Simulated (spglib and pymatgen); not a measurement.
Space group P4/mmm (No. 123); a = 3.983 Å, b = 3.983 Å, c = 7.043 Å, α = 90.00°, β = 90.00°, γ = 90.00°

```csv
atom,site,symmetry,x,y,z
Si,1b,4/mmm,0.0000,0.0000,0.5000
Sn,1c,4/mmm,0.5000,0.5000,0.0000
Pt,4i,2mm.,0.0000,0.5000,0.2955
Pt,1a,4/mmm,0.0000,0.0000,0.0000
```

### Question
What layers does a cut along (101) meet, and what is the surface unit cell?

### Answer
Surface mesh 3.983 Å × 8.091 Å, angle 90.0°, area 32.23 Å². The stacking repeats (up to a lateral shift) every 3.467 Å. Layers (atoms within 0.1 Å grouped), per mesh:

```csv
layer,height (Å),atoms,gap to next (Å)
1,0.00,Pt,0.32
2,0.32,Pt,0.71
3,1.02,Sn Si,0.71
4,1.73,Pt,0.32
5,2.05,Pt,0.71
6,2.76,Pt,0.71
```

Structure: Materials Project mp-1025324, relaxed with DFT. Worked out with spglib and pymatgen to 0.01 Å.
